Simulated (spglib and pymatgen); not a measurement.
**LiCr3O8 in C2/m**

Space group C2/m (No. 12); a = 8.254 Å, b = 5.455 Å, c = 6.172 Å, α = 90.00°, β = 91.15°, γ = 90.00°

```csv
atom,site,symmetry,x,y,z
Li,2c,2/m,0.5000,0.5000,0.5000
Cr,2a,2/m,0.0000,0.0000,0.0000
Cr,4i,m,0.1426,0.5000,0.2434
O,4i,m,0.2570,0.0000,0.5337
O,4i,m,0.2683,0.5000,0.0405
O,8j,1,0.0259,0.2452,0.2306
```

Question: Expand the sites to the full conventional cell.

Answer: 24 atoms, in fractional coordinates:

```tsv
atom	x	y	z
Li	0.0000	0.0000	0.5000
Li	0.5000	0.5000	0.5000
Cr	0.0000	0.0000	0.0000
Cr	0.5000	0.5000	0.0000
Cr	0.1426	0.5000	0.2434
Cr	0.3574	0.0000	0.7566
Cr	0.6426	0.0000	0.2434
Cr	0.8574	0.5000	0.7566
O	0.2430	0.5000	0.4663
O	0.2570	0.0000	0.5337
O	0.7430	0.0000	0.4663
O	0.7570	0.5000	0.5337
O	0.2317	0.0000	0.9595
O	0.2683	0.5000	0.0405
O	0.7317	0.5000	0.9595
O	0.7683	0.0000	0.0405
O	0.0259	0.2452	0.2306
O	0.0259	0.7548	0.2306
O	0.4741	0.2548	0.7694
O	0.4741	0.7452	0.7694
O	0.5259	0.2548	0.2306
O	0.5259	0.7452	0.2306
O	0.9741	0.2452	0.7694
O	0.9741	0.7548	0.7694
```

The structure is the DFT-relaxed one (GGA, GGA+U or r2SCAN) of Materials Project entry mp-554940. Analysis: spglib and pymatgen, 0.01 Å.
